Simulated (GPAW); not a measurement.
**Convergence study of the k-point mesh for ZnO (P3m1, 4 atoms in the cell)**

```
ZnO
1.0
    1.62987    -2.82303     0.00000
    1.62987     2.82303     0.00000
    0.00000     0.00000     5.22563
Zn O
2 2
Cartesian
  1.62987  -0.94101   2.66281
  1.62987   0.94101   0.00000
  1.62987  -0.94101   4.60901
  1.62987   0.94101   1.99619
```

Method: PBE, GPAW PAW datasets PBE (gpaw-data 1.0.1) (plane waves; GPAW).

Base settings: mode = pw; ecut = 900 eV; xc = PBE; kpts = 4 4 2; mesh shift (steps) = 0 0 0; occupations.name = fermi-dirac; occupations.width = 0.02 eV; nbands = -4; convergence.forces = 0.001 eV/Å; convergence.bands = -2.

Only quantities that move along the ladder and can be compared are tabulated.

The count of work is k-points × plane waves × bands × iterations; it is no time. Core times come from one kind of shared machine, to one figure; runs under 30 s give none.

The starting cell has typed, rounded lattice constants, without a prior relaxation at this level. Its lattice was rescaled by up to half a per cent. One atom was moved a little off its site on purpose.

```csv
kpts,free energy less the last step's (meV/atom),largest difference of a force vector from the last step's (eV/Å),count of work / last,core time / last (rough)
2 2 1,141.74,0.081,0.0057,–
2 2 2,190.48,0.150,0.011,–
3 3 2,30.41,0.020,0.040,0.06
4 4 2,7.22,0.005,0.025,–
5 5 3,1.92,0.001,0.031,–
6 6 3,0.91,0.001,0.063,0.07
6 6 4,0.58,0.000,0.16,0.2
7 7 4,0.29,0.000,0.083,0.1
9 9 5,0.07,0.000,0.22,0.2
11 11 6,0.02,0.000,0.26,0.3
12 12 7,0.01,0.000,0.49,0.4
15 15 8,0.00,0.000,1.0,1
```

Coarsest kpts that holds the forces within 0.01 eV/Å of the last step, with all finer ones: 4 4 2, at 0.025 of the last step's count of work; the step before is off by 0.020 eV/Å.

Coarsest kpts that holds the free energy within 1 meV/atom of the last step, with all finer ones: 6 6 3, at 0.063 of the last step's count of work and about 0.07 of the last step's time; the step before is off by 1.9 meV/atom.
